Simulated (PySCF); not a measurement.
Gas-phase reaction: 3 CH3GeH3 + 3 C3H6 (cyclic) → Ge3H8 + 4 C3H7 (i-propyl)

Method: PySCF energies plus ideal-gas RRHO corrections (1 bar). † marks an energy on the PBE0/def2-TZVP geometry and frequencies. MP2 and CCSD(T) freeze the core. Open shells (unrestricted): C3H7 (i-propyl) (multiplicity 2); the rest are closed-shell singlets. Ge: all electrons, no relativistic terms. MP2 isn't extrapolated to the basis-set limit; its ΔH°(298 K) is 315.2 kJ in def2-SVP and 349.6 kJ in def2-TZVPP. CCSD(T) isn't extrapolated to the basis-set limit. The harmonic model lacks anharmonicity and excited electronic states, which grow with temperature; levels with a mode under 35 cm⁻¹ are left out. Internal rotation in CH3GeH3, Ge3H8, C3H7 (i-propyl) is treated as a harmonic vibration of one conformer, which makes the entropy rough.

```json
[
 {"level": "CCSD(T)/def2-SVP†", "ΔE electronic, kJ": "276", "ΔH°(298 K), kJ": "266", "ΔS°(298 K), J/K": "44", "ΔG°(1400 K), kJ": "172"},
 {"level": "M06-2X/def2-TZVP†", "ΔE electronic, kJ": "341", "ΔH°(298 K), kJ": "331", "ΔS°(298 K), J/K": "44", "ΔG°(1400 K), kJ": "237"},
 {"level": "MP2/def2-TZVPP†", "ΔE electronic, kJ": "360", "ΔH°(298 K), kJ": "350", "ΔS°(298 K), J/K": "44", "ΔG°(1400 K), kJ": "256"},
 {"level": "PBE/def2-TZVP†", "ΔE electronic, kJ": "268", "ΔH°(298 K), kJ": "258", "ΔS°(298 K), J/K": "44", "ΔG°(1400 K), kJ": "164"},
 {"level": "PBE0/def2-SVP†", "ΔE electronic, kJ": "252", "ΔH°(298 K), kJ": "242", "ΔS°(298 K), J/K": "44", "ΔG°(1400 K), kJ": "148"},
 {"level": "ωB97M-V/def2-TZVP†", "ΔE electronic, kJ": "306", "ΔH°(298 K), kJ": "296", "ΔS°(298 K), J/K": "44", "ΔG°(1400 K), kJ": "202"}
]
```
ΔH° is lowest at PBE0/def2-SVP† and highest at MP2/def2-TZVPP†. No reference value is set beside these.
